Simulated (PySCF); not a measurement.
Gas-phase reaction: 2 TaCl4NH2 = 2 TaCl3NH + Cl2 + H2

Energies from PySCF, thermal terms from the rigid-rotor harmonic-oscillator model, ideal gas at 1 bar. † marks an energy on the PBE0/def2-TZVP geometry and frequencies. MP2 and CCSD(T) freeze the core. All species are closed-shell singlets. B3LYP is the form with VWN-RPA correlation. Ta: scalar-relativistic def2 core potential, no spin-orbit coupling. TaCl4NH2, TaCl3NH: computed as isolated molecules; such fragments, hydroxides, amides, oligomers or adducts are transient or little studied in the gas. MP2 isn't extrapolated to the basis-set limit; its ΔH°(298 K) is 393.7 kJ in def2-SVP and 396.2 kJ in def2-TZVPP. CCSD(T) isn't extrapolated to the basis-set limit. The harmonic model lacks anharmonicity and excited electronic states, which grow with temperature; levels with a mode under 35 cm⁻¹ are left out. Soft modes under 120 cm⁻¹ make the harmonic entropy rough for TaCl4NH2, TaCl3NH.

ΔH° and ΔS° at 298 K: B3LYP/def2-TZVP† 386 kJ, 266 J/K; BLYP/def2-TZVP† 355 kJ, 266 J/K; CCSD(T)/def2-SVP† 416 kJ, 266 J/K; MP2/def2-TZVPP† 396 kJ, 266 J/K.

Q: With the heat capacities included, give log10 K (1 bar) at 800, 1400, 1600, 2000, 2500 K from B3LYP/def2-TZVP†, BLYP/def2-TZVP†, CCSD(T)/def2-SVP†, MP2/def2-TZVPP†.

A: 
```json
[
 {"T (K)": "800", "B3LYP/def2-TZVP†": "-11.3", "BLYP/def2-TZVP†": "-9.3", "CCSD(T)/def2-SVP†": "-13.3", "MP2/def2-TZVPP†": "-12.0"},
 {"T (K)": "1400", "B3LYP/def2-TZVP†": "-0.7", "BLYP/def2-TZVP†": "0.4", "CCSD(T)/def2-SVP†": "-1.9", "MP2/def2-TZVPP†": "-1.1"},
 {"T (K)": "1600", "B3LYP/def2-TZVP†": "1.0", "BLYP/def2-TZVP†": "2.0", "CCSD(T)/def2-SVP†": "0.0", "MP2/def2-TZVPP†": "0.7"},
 {"T (K)": "2000", "B3LYP/def2-TZVP†": "3.4", "BLYP/def2-TZVP†": "4.2", "CCSD(T)/def2-SVP†": "2.6", "MP2/def2-TZVPP†": "3.1"},
 {"T (K)": "2500", "B3LYP/def2-TZVP†": "5.3", "BLYP/def2-TZVP†": "5.9", "CCSD(T)/def2-SVP†": "4.6", "MP2/def2-TZVPP†": "5.1"}
]
```
